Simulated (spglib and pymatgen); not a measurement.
**K2CrOF5 structure problem**

An unreduced description of a crystal follows.

```cif
data_Cr2F10K4O2
_chemical_formula_sum 'Cr2 F10 K4 O2'
_space_group_name_H-M_alt 'P 1'
_space_group_IT_number 1
_cell_length_a 7.77266
_cell_length_b 9.96606
_cell_length_c 6.21079
_cell_angle_alpha 86.042
_cell_angle_beta 51.264
_cell_angle_gamma 112.952
loop_
_space_group_symop_operation_xyz
  'x, y, z'
loop_
_atom_site_label
_atom_site_type_symbol
_atom_site_fract_x
_atom_site_fract_y
_atom_site_fract_z
_atom_site_occupancy
Cr1 Cr 0.26703 0.46049 0.37696 1
Cr2 Cr 0.40825 0.96049 0.87696 1
F1 F 0.22091 0.74148 0.97475 1
F2 F 0.45437 0.67950 0.27917 1
F3 F 0.13757 0.24148 0.47475 1
F4 F 0.52233 0.50610 0.95843 1
F5 F 0.61709 0.00610 0.45843 1
F6 F 0.05819 0.41488 0.79549 1
F7 F 0.53771 0.17950 0.77917 1
F8 F 0.15184 0.96049 0.87696 1
F9 F 0.15295 0.91488 0.29549 1
F10 F 0.52344 0.46049 0.37696 1
K1 K 0.51588 0.18813 0.25302 1
K2 K 0.15940 0.23285 0.00090 1
K3 K 0.01098 0.68813 0.75302 1
K4 K 0.66430 0.73285 0.50090 1
O1 O 0.06091 0.46049 0.37696 1
O2 O 0.61437 0.96049 0.87696 1
```

### Question
Reduce this cell to its standard setting and name the space group.

### Answer
Monoclinic, point group 2/m, Pearson symbol mS36; the primitive cell holds 18 atoms. Sites, in one of the equivalent choices of origin:

Space group C2/c (No. 15); a = 9.6892 Å, b = 7.7727 Å, c = 8.3028 Å, α = γ = 90.00°, β = 95.84°

```json
[
 {"atom": "K", "site": "8f", "symmetry": "1", "x": "0.1982", "y": "0.4975", "z": "0.0224"},
 {"atom": "Cr", "site": "4e", "symmetry": "2", "x": "0.0000", "y": "0.1794", "z": "0.2500"},
 {"atom": "O", "site": "4e", "symmetry": "2", "x": "0.0000", "y": "0.0267", "z": "0.7500"},
 {"atom": "F", "site": "8f", "symmetry": "1", "x": "0.0606", "y": "0.2083", "z": "0.4690"},
 {"atom": "F", "site": "4e", "symmetry": "2", "x": "0.0000", "y": "0.4358", "z": "0.2500"},
 {"atom": "F", "site": "8f", "symmetry": "1", "x": "0.1865", "y": "0.2026", "z": "0.2044"}
]
```

Structure: Materials Project mp-1105719, relaxed with DFT. (spglib and pymatgen; tolerance 0.01 Å.)
